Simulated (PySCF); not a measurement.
Gas-phase reaction: 2 GaCl₂NH₂ ⇌ GaCl + 2 N + GaCl₃ + 2 H₂

Energies from PySCF, thermal terms from the rigid-rotor harmonic-oscillator model, ideal gas at 1 bar. † marks an energy on the PBE0/def2-TZVP geometry and frequencies; other levels use their own. MP2 freezes the core. 6-31G* has spherical d functions here. Open shells (unrestricted): N (multiplicity 4); the rest are closed-shell singlets. Ga: all electrons, no relativistic terms. GaCl₂NH₂: computed as isolated molecules; such fragments, hydroxides, amides, oligomers or adducts are transient or little studied in the gas. MP2 isn't extrapolated to the basis-set limit; its ΔH°(298 K) is 1069.5 kJ in def2-SVP and 1142.1 kJ in def2-TZVPP. The harmonic model lacks anharmonicity and excited electronic states, which grow with temperature; levels with a mode under 35 cm⁻¹ are left out. Soft modes under 120 cm⁻¹ make the harmonic entropy rough for GaCl₂NH₂.

```tsv
level	ΔE electronic, kJ	ΔH°(298 K), kJ	ΔS°(298 K), J/K	ΔG°(1400 K), kJ
HF/6-31G*	605	536	461	-124
M06-2X/def2-TZVP†	1190	1126	436	503
MP2/def2-TZVPP†	1206	1142	436	519
PBE/def2-TZVP†	1230	1166	436	543
LDA/def2-TZVP†	1466	1402	436	779
ωB97M-V/def2-TZVP†	1182	1119	436	496
ωB97X-V/def2-TZVP†	1205	1142	436	519
```
ΔH° is lowest at HF/6-31G* and highest at LDA/def2-TZVP†. No reference value is set beside these.
